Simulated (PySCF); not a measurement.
Gas-phase reaction: BF2 + H2 → BH2F + F

Energies from PySCF, thermal terms from the rigid-rotor harmonic-oscillator model, ideal gas at 1 bar. † marks an energy on the PBE0/def2-TZVP geometry and frequencies; other levels use their own. CCSD(T) freezes the core. 6-31G* has spherical d functions here. Open shells (unrestricted): BF2 (multiplicity 2), F (multiplicity 2, electronic degeneracy 6); the rest are closed-shell singlets. Spin-orbit splitting is ignored; it lowers the true energy and changes the entropy of F. B3LYP is the form with VWN-RPA correlation. BH2F: computed as isolated molecules; such fragments, hydroxides, amides, oligomers or adducts are transient or little studied in the gas. CCSD(T) isn't extrapolated to the basis-set limit; its ΔH°(298 K) is 241.6 kJ in def2-SVP and 257.3 kJ in def2-TZVPP. The harmonic model lacks anharmonicity and excited electronic states, which grow with temperature; levels with a mode under 35 cm⁻¹ are left out.

ΔH° and ΔS° at 298 K: B3LYP/6-31G* 260 kJ, 6 J/K; B3LYP/def2-TZVP† 266 kJ, 6 J/K; BLYP/def2-TZVP† 285 kJ, 6 J/K; CCSD(T)/def2-SVP† 242 kJ, 6 J/K; HF/def2-TZVP† 172 kJ, 6 J/K; M06-2X/def2-TZVP† 279 kJ, 6 J/K.

With the heat capacities included, give log10 K (1 bar) at 500, 600, 1000, 1400, 2500 K from B3LYP/6-31G*, B3LYP/def2-TZVP†, BLYP/def2-TZVP†, CCSD(T)/def2-SVP†, HF/def2-TZVP†, M06-2X/def2-TZVP†.


| T (K) | B3LYP/6-31G* | B3LYP/def2-TZVP† | BLYP/def2-TZVP† | CCSD(T)/def2-SVP† | HF/def2-TZVP† | M06-2X/def2-TZVP† |
|---|---|---|---|---|---|---|
| 500 | -26.9 | -27.5 | -29.5 | -25.0 | -17.7 | -28.9 |
| 600 | -22.4 | -22.9 | -24.6 | -20.8 | -14.8 | -24.1 |
| 1000 | -13.5 | -13.8 | -14.7 | -12.5 | -8.8 | -14.4 |
| 1400 | -9.6 | -9.8 | -10.5 | -8.9 | -6.3 | -10.3 |
| 2500 | -5.3 | -5.4 | -5.8 | -4.9 | -3.4 | -5.7 |
